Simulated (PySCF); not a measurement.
Gas-phase reaction: SeF6 + 4 Si = SiSe + 3 SiF2

Computed with PySCF (xtb for GFN2) and rigid-rotor harmonic-oscillator thermochemistry at 1 bar. † marks an energy on the PBE0/def2-TZVP geometry and frequencies; other levels use their own. MP2 and CCSD(T) freeze the core. 6-31G* has spherical d functions here. Open shells (unrestricted): Si (multiplicity 3, electronic degeneracy 9); the rest are closed-shell singlets. GFN2 has no spin-polarisation term. Spin-orbit splitting is ignored; it lowers the true energy and changes the entropy of Si. B3LYP is the form with VWN-RPA correlation. Se: all electrons, no relativistic terms. MP2 isn't extrapolated to the basis-set limit; its ΔH°(298 K) is -2258.8 kJ in def2-SVP and -2349.1 kJ in def2-TZVPP. CCSD(T) isn't extrapolated to the basis-set limit. The harmonic model lacks anharmonicity and excited electronic states, which grow with temperature; levels with a mode under 35 cm⁻¹ are left out.

```tsv
level	ΔE electronic, kJ	ΔH°(298 K), kJ	ΔS°(298 K), J/K	ΔG°(2000 K), kJ
B3LYP/6-31G*	-2297	-2302	12	-2259
BLYP/def2-TZVP†	-2379	-2386	17	-2358
CCSD(T)/def2-SVP†	-2227	-2234	17	-2207
GFN2-xTB	-2391	-2391	-12	-2289
HF/def2-TZVP†	-2074	-2082	17	-2054
MP2/def2-TZVPP†	-2342	-2349	17	-2321
PBE/def2-SVP	-2228	-2234	15	-2198
PBE0/def2-QZVP†	-2290	-2298	17	-2270
ωB97M-V/def2-TZVP†	-2400	-2407	17	-2380
```
ΔH° is lowest at ωB97M-V/def2-TZVP† and highest at HF/def2-TZVP†. No reference value is set beside these.
